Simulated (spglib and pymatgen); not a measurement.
## LiTl$_{2}$GaF$_{6}$: a form to analyse

This cell was written in a non-standard basis with a shifted origin.

```xyz
10
Lattice="0.0000 4.1852 4.1852 8.3705 8.3705 8.3705 -4.1852 0.0000 -4.1852" Properties=species:S:1:pos:R:3 pbc="T T T"
F      5.1008     6.6211     5.1969
F      3.1517     6.6211     3.2478
F     -1.3205     2.4359    -0.9375
F      0.9156     2.4359     1.2986
F      0.9156     4.3851     3.2478
F      5.1008     8.8572     7.4330
Ga    -3.2697     2.4359    -0.9375
Li     0.9156     6.6211     3.2478
Tl    -1.1771     4.5285     1.1551
Tl     3.0082     8.7138     5.3404
```

Problem. What is the symmetry of this crystal? Give space group, standard cell and sites.

Solution. Cubic, point group m-3m, Pearson symbol cF40; the primitive cell holds 10 atoms. Sites, in one of the equivalent choices of origin:

Space group Fm-3m (No. 225); a = b = c = 8.3705 Å, α = β = γ = 90.00°

```json
[
 {"atom": "Li", "site": "4a", "symmetry": "m-3m", "x": "0.0000", "y": "0.0000", "z": "0.0000"},
 {"atom": "Tl", "site": "8c", "symmetry": "-43m", "x": "0.2500", "y": "0.2500", "z": "0.2500"},
 {"atom": "Ga", "site": "4b", "symmetry": "m-3m", "x": "0.5000", "y": "0.5000", "z": "0.5000"},
 {"atom": "F", "site": "24e", "symmetry": "4m.m", "x": "0.0000", "y": "0.0000", "z": "0.2671"}
]
```

Structure: Materials Project mp-989577, relaxed with DFT. Worked out with spglib and pymatgen to 0.01 Å.
